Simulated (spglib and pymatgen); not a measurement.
## Tb₃Mg: a form to analyse

```
CELL_PARAMETERS angstrom
      3.61798     0.00000     0.00000
      0.00000     3.61798     0.00000
      0.00000     0.00000     9.16722
ATOMIC_POSITIONS crystal
  Tb 0.50000 0.50000 0.76619
  Tb 0.50000 0.50000 0.23381
  Tb 0.00000 0.00000 0.50000
  Mg 0.00000 0.00000 0.00000
```

Compute the reciprocal basis b1, b2, b3 (a_i·b_j = 2π δ_ij).

rows in 1/Å:
```
1.7367  0.0000  0.0000
0.0000  1.7367  0.0000
0.0000  0.0000  0.6854
```

Zone volume 2.067 Å⁻³.

Reduce the Γ-centred 6×6×4 Monkhorst–Pack mesh by symmetry and time reversal: how many points are left?

30 of 144.

Coordinates from mp-1217629 of the Materials Project (computed, not measured). (spglib and pymatgen; tolerance 0.01 Å.)
